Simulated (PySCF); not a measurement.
Gas-phase reaction: ZrO2 + 2 ClO → ZrOCl2 + O3

Method: PySCF energies plus ideal-gas RRHO corrections (1 bar). † marks an energy on the PBE0/def2-TZVP geometry and frequencies; other levels use their own. Open shells (unrestricted): ClO (multiplicity 2); the rest are closed-shell singlets. Spin-orbit splitting is ignored; it lowers the true energy and changes the entropy of ClO. B3LYP is the form with VWN-RPA correlation. Zr: scalar-relativistic def2 core potential, no spin-orbit coupling. ZrOCl2: computed as isolated molecules; such fragments, hydroxides, amides, oligomers or adducts are transient or little studied in the gas. Strong static correlation: O3.

PBE0/def2-SVP† gives ΔH°(298 K) = -437 kJ.

### Question
What do r2SCAN/def2-TZVP†, PBE/def2-SVP, B3LYP/def2-TZVP† give?

### Answer
r2SCAN/def2-TZVP†: -374 kJ; PBE/def2-SVP: -456 kJ; B3LYP/def2-TZVP†: -343 kJ. For scale, ΔH°(298 K) is -437 kJ at this level, -373 kJ at ωB97M-V/def2-TZVP†, and runs from -613 to -343 kJ over the 13 levels computed.
